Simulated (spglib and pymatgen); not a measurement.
This cell was written in a non-standard basis with a shifted origin.

```
CELL_PARAMETERS angstrom
      6.36878    -3.67702    10.22755
      6.36878     3.67702     5.11377
     -6.36878    -3.67702    10.22755
ATOMIC_POSITIONS crystal
  Cd 0.52585 0.34768 0.34887
  Cd 0.52585 0.84768 0.84887
  Cl 0.18693 0.26257 0.13781
  Cl 0.86477 0.08473 0.29889
  Cl 0.73882 0.18469 0.05993
  Cl 0.39990 0.76257 0.42484
  Cl 0.73882 0.58473 0.92484
  Cl 0.86477 0.43279 0.55993
  Cl 0.18693 0.61063 0.39885
  Cl 0.31288 0.51067 0.63781
  Cl 0.65180 0.01067 0.79889
  Cl 0.39990 0.68469 0.89885
  Cl 0.31288 0.11063 0.77290
  Cl 0.65180 0.93279 0.27290
  K  0.52585 0.59768 0.59887
  K  0.52585 0.09768 0.09887
  Rb 0.14816 0.35305 0.59887
  Rb 0.90353 0.09768 0.72118
  Rb 0.28122 0.84231 0.22118
  Rb 0.90353 0.34231 0.09887
  Rb 0.14816 0.59768 0.97655
  Rb 0.77048 0.85305 0.47655
```

Task: Reduce this cell to its standard setting and name the space group.

Result: Trigonal, point group -3m, Pearson symbol hR22; the primitive cell holds 22 atoms. Sites, in one of the equivalent choices of origin:

Space group R-3c, hexagonal axes (No. 167); a = 12.738 Å, b = 12.738 Å, c = 15.341 Å, α = 90.00°, β = 90.00°, γ = 120.00°

```
atom  site  symmetry       x       y       z
----  ----  --------  ------  ------  ------
K       6a        32  0.0000  0.0000  0.2500
Rb     18e        .2  0.6223  0.6223  0.2500
Cd      6b       -3.  0.0000  0.0000  0.0000
Cl     36f         1  0.1840  0.0290  0.1050
```

The structure is the DFT-relaxed one (GGA, GGA+U or r2SCAN) of Materials Project entry mp-570158. By spglib and pymatgen, symprec 0.01 Å.
